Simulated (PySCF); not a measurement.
Gas-phase reaction: (CH3)2Si + C2H2 (acetylene) + 4 H = Si(CH3)4

Energies from PySCF (xtb for GFN2), thermal terms from the rigid-rotor harmonic-oscillator model, ideal gas at 1 bar. † marks an energy on the PBE0/def2-TZVP geometry and frequencies; other levels use their own. 6-31G* has spherical d functions here. Open shells (unrestricted): H (multiplicity 2); the rest are closed-shell singlets. GFN2 has no spin-polarisation term. B3LYP is the form with VWN-RPA correlation. (CH3)2Si: computed as isolated molecules; such fragments, hydroxides, amides, oligomers or adducts are transient or little studied in the gas.

```
level               ΔH°(298 K), kJ
------------------  --------------
B3LYP/6-31G*                     …
GFN2-xTB                         …
HF/6-31G*                    -1227
HF/def2-TZVP†                -1222
PBE/def2-SVP                 -1429
PBE0/def2-SVP†               -1463
PBE0/def2-TZVP                   …
LDA/def2-TZVP†                   …
ωB97M-V/def2-TZVP†           -1462
```

**Question.** Some entries are withheld; supply them.

**Answer.** 
- B3LYP/6-31G*, ΔH°(298 K), kJ: -1456
- GFN2-xTB, ΔH°(298 K), kJ: -1501
- PBE0/def2-TZVP, ΔH°(298 K), kJ: -1457
- LDA/def2-TZVP†, ΔH°(298 K), kJ: -1591
